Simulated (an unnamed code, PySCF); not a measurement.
Precursor series Nb OH-NH2. All species are isolated molecules in the gas phase. One relaxed conformer stands for each flexible species; it need not be the lowest.

Quantity: redistribution energy (mixed species minus the weighted end members), in eV.

Level 1: frozen-core MP2/def2-TZVPP // PBE-D3(BJ)/def2-SVP (unnamed code)
Level 2: BP86/6-31G* (LANL2DZ on Nb) // PBE-D3(BJ)/def2-SVP (PySCF)
Level 3: PBE/6-31G* (LANL2DZ on Nb) // PBE-D3(BJ)/def2-SVP (PySCF)
Level 4: SVWN5/6-31G* (LANL2DZ on Nb) // PBE-D3(BJ)/def2-SVP (PySCF)

```json
[
 {"species": "4 of 5 OH replaced by NH2: [Nb(OH)(NH2)4]", "level 2": "-0.102", "level 3": "-0.100", "level 4": "-0.113"},
 {"species": "2 of 5 OH replaced by NH2: [Nb(OH)3(NH2)2]", "level 2": "-0.073", "level 3": "-0.066", "level 4": "-0.089"},
 {"species": "3 of 5 OH replaced by NH2: [Nb(OH)2(NH2)3]", "level 2": "0.029", "level 3": "0.042", "level 4": "0.010"}
]
```

**Question.** What does level 1 give for each?

**Answer.** 
- 4 of 5 OH replaced by NH2: [Nb(OH)(NH2)4]: -0.102
- 2 of 5 OH replaced by NH2: [Nb(OH)3(NH2)2]: -0.167
- 3 of 5 OH replaced by NH2: [Nb(OH)2(NH2)3]: -0.158
